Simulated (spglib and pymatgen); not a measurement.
Space group P-62m (No. 189); a = b = 7.770 Å, c = 4.267 Å, α = β = 90.00°, γ = 120.00°

```json
[
 {"atom": "Ce", "site": "3f", "symmetry": "m2m", "x": "0.0000", "y": "0.5851", "z": "0.0000"},
 {"atom": "In", "site": "3g", "symmetry": "m2m", "x": "0.7524", "y": "0.7524", "z": "0.5000"},
 {"atom": "Au", "site": "2d", "symmetry": "-6..", "x": "0.3333", "y": "0.6667", "z": "0.5000"},
 {"atom": "Au", "site": "1a", "symmetry": "-62m", "x": "0.0000", "y": "0.0000", "z": "0.0000"}
]
```

List the spots of the zero-order Laue zone for the beam along [111].

one of each Friedel pair, out to 0.61 1/Å (kinematic intensities, thin crystal, no double diffraction; above 0.5 % of the strongest):

```tsv
hkl	g (1/Å)	d (Å)	I (%)
1 0 -1	0.278	3.604	0.7
0 1 -1	0.278	3.604	0.7
2 -2 0	0.297	3.365	12
2 -1 -1	0.348	2.873	90
1 -2 1	0.348	2.873	90
3 -3 0	0.446	2.243	100
3 -2 -1	0.458	2.185	26
2 -3 1	0.458	2.185	26
1 1 -2	0.535	1.870	4.3
2 0 -2	0.555	1.802	3.5
0 2 -2	0.555	1.802	3.5
4 -3 -1	0.585	1.710	14
3 -4 1	0.585	1.710	14
4 -4 0	0.594	1.682	14
3 -1 -2	0.612	1.635	24
1 -3 2	0.612	1.635	24
```

Structure: Materials Project mp-19718, relaxed with DFT. (spglib and pymatgen; tolerance 0.01 Å.)
